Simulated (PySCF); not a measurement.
Gas-phase reaction: 3 C2H5F + C6H6 → 3 CH2CHF + 3 C2H4

Method: PySCF energies plus ideal-gas RRHO corrections (1 bar). † marks an energy on the PBE0/def2-TZVP geometry and frequencies; other levels use their own. MP2 freezes the core. 6-31G* has spherical d functions here. All species are closed-shell singlets. B3LYP is the form with VWN-RPA correlation. MP2 isn't extrapolated to the basis-set limit; its ΔH°(298 K) is 541.8 kJ in def2-SVP and 526.4 kJ in def2-TZVPP. The harmonic model lacks anharmonicity and excited electronic states, which grow with temperature; levels with a mode under 35 cm⁻¹ are left out. Internal rotation in C2H5F is treated as a harmonic vibration of one conformer, which makes the entropy rough.

```csv
level,"ΔE electronic, kJ","ΔH°(298 K), kJ","ΔS°(298 K), J/K","ΔG°(1800 K), kJ"
B3LYP/6-31G*,518,479,356,-162
HF/6-31G*,509,471,356,-171
M06-2X/def2-TZVP†,517,480,354,-155
MP2/def2-TZVPP†,563,526,354,-109
r2SCAN/def2-TZVP†,534,498,354,-138
ωB97M-V/def2-TZVP†,512,475,354,-161
ωB97X-V/def2-TZVP†,540,504,354,-132
```
ΔH° is lowest at HF/6-31G* and highest at MP2/def2-TZVPP†. No reference value is set beside these.
